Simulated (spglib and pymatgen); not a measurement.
```
LuSeO3F
1.0
    4.29940     0.00000     0.00000
    0.00000     6.92675     0.00000
   -0.60143     0.00000     6.50046
Lu Se O F
2 2 6 2
Direct
  0.53652   0.25000   0.63059
  0.46348   0.75000   0.36941
  0.67859   0.75000   0.85201
  0.32141   0.25000   0.14799
  0.58752   0.25000   0.97218
  0.41248   0.75000   0.02782
  0.54633   0.57167   0.67600
  0.45367   0.42833   0.32400
  0.45367   0.07167   0.32400
  0.54633   0.92833   0.67600
  0.03685   0.25000   0.64131
  0.96315   0.75000   0.35869
```

Give the reciprocal lattice vectors (with 2π) and the volume of the Brillouin zone.

rows in 1/Å:
```
1.4614  0.0000  0.1352
0.0000  0.9071  0.0000
0.0000  0.0000  0.9666
```

Zone volume 1.281 Å⁻³.

How many irreducible k-points remain of a Γ-centred 8×5×5 mesh, with time reversal?

63 of 200.

Structure: Materials Project mp-1095437, relaxed with DFT. Analysis: spglib and pymatgen, 0.01 Å.
